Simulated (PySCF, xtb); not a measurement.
H4Si2, SMILES [SiH2]=[SiH2].

Harmonic wavenumbers (cm⁻¹) from GFN2-xTB (xtb 6.7.1) at its own minimum, in rising order: 284, 295, 306, 391, 461, 639, 864, 870, 2168, 2174, 2192, 2199.

What does PySCF 2.14.0 with PBE-D3(BJ)/def2-TZVP give at its own minimum? (Estimate from the structure and the level; the computed values follow.)

314, 322, 410, 507, 549, 586, 877, 909, 2161, 2164, 2184, 2195. Paired by order, the mean absolute difference is 42 cm⁻¹ and the zero-point energies are 18.4 and 18.8 kcal/mol.
